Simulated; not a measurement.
The density of states at the Fermi level in a series of structures.

Cell A: AlRu (CsCl type, Pm-3m), 54 atoms in the cell, the relaxed perfect crystal repeated, atoms not moved again; spin state with PBE: run without spin, k-point mesh 4×4×4 on the run's own vectors.

Cell B: a supercell of 54 sites of AlRu (CsCl type, Pm-3m) with Al on a Ru site (8 Al at 2.73 Å and 6 Ru at 2.91 Å); spin state with PBE: run without spin, k-point mesh 4×4×4.
```
CELL_PARAMETERS angstrom
      9.01391     0.00000     0.00000
      0.00000     9.01391     0.00000
      0.00000     0.00000     9.01391
ATOMIC_POSITIONS crystal
  Al 0.00000 0.00000 0.00000
  Ru 0.16458 0.16458 0.16458
  Al 0.00000 0.00000 0.33506
  Ru 0.16695 0.16695 0.50000
  Al 0.00000 0.00000 0.66494
  Ru 0.16458 0.16458 0.83542
  Al 0.00000 0.33506 0.00000
  Ru 0.16695 0.50000 0.16695
  Al 0.00000 0.33442 0.33442
  Ru 0.17742 0.50000 0.50000
  Al 0.00000 0.33442 0.66558
  Ru 0.16695 0.50000 0.83305
  Al 0.00000 0.66494 0.00000
  Ru 0.16458 0.83542 0.16458
  Al 0.00000 0.66558 0.33442
  Ru 0.16695 0.83305 0.50000
  Al 0.00000 0.66558 0.66558
  Ru 0.16458 0.83542 0.83542
  Al 0.33506 0.00000 0.00000
  Ru 0.50000 0.16695 0.16695
  Al 0.33442 0.00000 0.33442
  Ru 0.50000 0.17742 0.50000
  Al 0.33442 0.00000 0.66558
  Ru 0.50000 0.16695 0.83305
  Al 0.33442 0.33442 0.00000
  Ru 0.50000 0.50000 0.17742
  Al 0.32534 0.32534 0.32534
  Al 0.50000 0.50000 0.50000
  Al 0.32534 0.32534 0.67466
  Ru 0.50000 0.50000 0.82258
  Al 0.33442 0.66558 0.00000
  Ru 0.50000 0.83305 0.16695
  Al 0.32534 0.67466 0.32534
  Ru 0.50000 0.82258 0.50000
  Al 0.32534 0.67466 0.67466
  Ru 0.50000 0.83305 0.83305
  Al 0.66494 0.00000 0.00000
  Ru 0.83542 0.16458 0.16458
  Al 0.66558 0.00000 0.33442
  Ru 0.83305 0.16695 0.50000
  Al 0.66558 0.00000 0.66558
  Ru 0.83542 0.16458 0.83542
  Al 0.66558 0.33442 0.00000
  Ru 0.83305 0.50000 0.16695
  Al 0.67466 0.32534 0.32534
  Ru 0.82258 0.50000 0.50000
  Al 0.67466 0.32534 0.67466
  Ru 0.83305 0.50000 0.83305
  Al 0.66558 0.66558 0.00000
  Ru 0.83542 0.83542 0.16458
  Al 0.67466 0.67466 0.32534
  Ru 0.83305 0.83305 0.50000
  Al 0.67466 0.67466 0.67466
  Ru 0.83542 0.83542 0.83542
```

Cell C: a supercell of 54 sites of AlRu (CsCl type, Pm-3m) with Ru on an Al site (8 Ru at 2.61 Å); spin state with PBE: run without spin, k-point mesh 4×4×4.
```xyz
54
Lattice="9.0139 0.0000 0.0000 0.0000 9.0139 0.0000 0.0000 0.0000 9.0139" Properties=species:S:1:pos:R:3 pbc="T T T"
Al    -0.0145    -0.0145    -0.0145
Ru     1.4956     1.4956     1.4956
Al    -0.0082    -0.0082     3.0046
Ru     1.4956     1.4956     4.5136
Al    -0.0145    -0.0145     6.0238
Ru     1.4975     1.4975     7.5116
Al    -0.0082     3.0046    -0.0082
Ru     1.4956     4.5136     1.4956
Al    -0.0041     3.0046     3.0046
Ru     1.4956     4.5136     4.5136
Al    -0.0082     3.0046     6.0175
Ru     1.4975     4.5118     7.5116
Al    -0.0145     6.0238    -0.0145
Ru     1.4975     7.5116     1.4975
Al    -0.0082     6.0175     3.0046
Ru     1.4975     7.5116     4.5118
Al    -0.0145     6.0238     6.0238
Ru     1.5041     7.5116     7.5116
Al     3.0046    -0.0082    -0.0082
Ru     4.5136     1.4956     1.4956
Al     3.0046    -0.0041     3.0046
Ru     4.5136     1.4956     4.5136
Al     3.0046    -0.0082     6.0175
Ru     4.5118     1.4975     7.5116
Al     3.0046     3.0046    -0.0041
Ru     4.5136     4.5136     1.4956
Ru     3.0046     3.0046     3.0046
Ru     4.5136     4.5136     4.5136
Al     3.0046     3.0046     6.0134
Ru     4.5118     4.5118     7.5116
Al     3.0046     6.0175    -0.0082
Ru     4.5118     7.5116     1.4975
Al     3.0046     6.0134     3.0046
Ru     4.5118     7.5116     4.5118
Al     3.0046     6.0175     6.0175
Ru     4.5052     7.5116     7.5116
Al     6.0238    -0.0145    -0.0145
Ru     7.5116     1.4975     1.4975
Al     6.0175    -0.0082     3.0046
Ru     7.5116     1.4975     4.5118
Al     6.0238    -0.0145     6.0238
Ru     7.5116     1.5041     7.5116
Al     6.0175     3.0046    -0.0082
Ru     7.5116     4.5118     1.4975
Al     6.0134     3.0046     3.0046
Ru     7.5116     4.5118     4.5118
Al     6.0175     3.0046     6.0175
Ru     7.5116     4.5052     7.5116
Al     6.0238     6.0238    -0.0145
Ru     7.5116     7.5116     1.5041
Al     6.0175     6.0175     3.0046
Ru     7.5116     7.5116     4.5052
Al     6.0238     6.0238     6.0238
Ru     7.5116     7.5116     7.5116
```

All numbers come from an electronic-structure code, plane waves with PAW, the program's default PAW set, cutoff 420 eV, 500 eV for r2SCAN. The structures are at rest with PBE, within the held lattices; other levels are single points on them. Neutral cells; Fermi-Dirac smearing of at most 0.10 eV in the solids, energies taken to zero width. The lattices are those relaxed with PBE, so at other levels the solids can be strained, which adds to the spread. Larger cells are relaxed from a start prepared with the learned potential CHGNet, on a coarser mesh till forces fall under 0.03 eV/Å, which some starts already meet. No structure search was made; lower ones may exist. Values are for these cell sizes. The runs are scalar-relativistic, without spin-orbit coupling. A dispersion term ran beside these levels; it doesn't touch the electrons. Both spins, broadened by a Gaussian of 0.2 eV on the run's mesh.

Problem. Give the density of states at the Fermi level (states/eV per atom) at the level r2SCAN, cell by cell.

Solution. 
```
cell  r2SCAN
----  ------
A       0.74
B       0.69
C       0.78
```

With r2SCAN the value is lowest for B and highest for C.

Problem. How do the other levels compare?

Solution. 
```
system   PBE
------  ----
A       0.76
B       0.72
C       0.81
```

With PBE the value is lowest for B and highest for C.
